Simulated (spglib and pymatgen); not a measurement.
Space group I4/mmm (No. 139); a = 4.125 Å, b = 4.125 Å, c = 9.889 Å, α = 90.00°, β = 90.00°, γ = 90.00°

```csv
atom,site,symmetry,x,y,z
Sm,2a,4/mmm,0.0000,0.0000,0.0000
P,4e,4mm,0.0000,0.0000,0.3884
Pd,4d,-4m2,0.0000,0.5000,0.2500
```

**Question.** What layers does a cut along (101) meet, and what is the surface unit cell?

**Answer.** Surface mesh 4.125 Å × 5.741 Å, angle 111.1°, area 22.10 Å². The stacking repeats (up to a lateral shift) every 3.807 Å. Layers (atoms within 0.1 Å grouped), per mesh:

| layer | height (Å) | atoms | gap to next (Å) |
|---|---|---|---|
| 1 | 0.00 | Pd | 0.53 |
| 2 | 0.53 | P | 0.85 |
| 3 | 1.38 | P | 0.53 |
| 4 | 1.90 | Pd | 0.95 |
| 5 | 2.86 | Sm | 0.95 |

Structure: Materials Project mp-1206125, relaxed with DFT. Worked out with spglib and pymatgen to 0.01 Å.
